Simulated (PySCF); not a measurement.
Gas-phase reaction: 3 I₂ + 3 C₄H₈ (isobutene) → 6 CH₃I + C₆H₆

Energies from PySCF (xtb for GFN2), thermal terms from the rigid-rotor harmonic-oscillator model, ideal gas at 1 bar. † marks an energy on the PBE0/def2-TZVP geometry and frequencies; other levels use their own. MP2 freezes the core. All species are closed-shell singlets. I: scalar-relativistic def2 core potential, no spin-orbit coupling. MP2 isn't extrapolated to the basis-set limit; its ΔH°(298 K) is 11.5 kJ in def2-SVP and -56.1 kJ in def2-TZVPP. The harmonic model lacks anharmonicity and excited electronic states, which grow with temperature; levels with a mode under 35 cm⁻¹ are left out. Internal rotation in C₄H₈ (isobutene) is treated as a harmonic vibration of one conformer, which makes the entropy rough.

```csv
level,"ΔE electronic, kJ","ΔH°(298 K), kJ","ΔS°(298 K), J/K","ΔG°(600 K), kJ"
GFN2-xTB,205,187,124,116
HF/def2-TZVP†,31,18,140,-63
M06-2X/def2-TZVP†,37,24,140,-57
MP2/def2-TZVPP†,-43,-56,140,-137
PBE/def2-SVP,34,22,139,-59
PBE/def2-TZVP†,24,12,140,-70
```
ΔH° is lowest at MP2/def2-TZVPP† and highest at GFN2-xTB. No reference value is set beside these.
